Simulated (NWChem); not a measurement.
```tsv
	SMILES	formula	geometry optimised at
A	CC(C)(C)O	C4H10O	PBE0/def2-SVP
B	N1C[SiH](O)C1	C2H7NOSi	PBE-D3(BJ)/def2-SVP
C	P[SiH](P)P	SiP3H7	PBE0/def2-SVP
D	FC(Cl)=C(Cl)Cl	C2Cl3F	PBE0/def2-SVP
```

Rank by solvation free energy in water, lowest first, as NWChem gives it at PBE0/def2-SVP with SMD on gas-phase geometries. Flexible species stand in one conformer each, which need not be the lowest.

B (-5.7 kcal/mol), A (-3.5 kcal/mol), C (0.5 kcal/mol), D (2.5 kcal/mol)
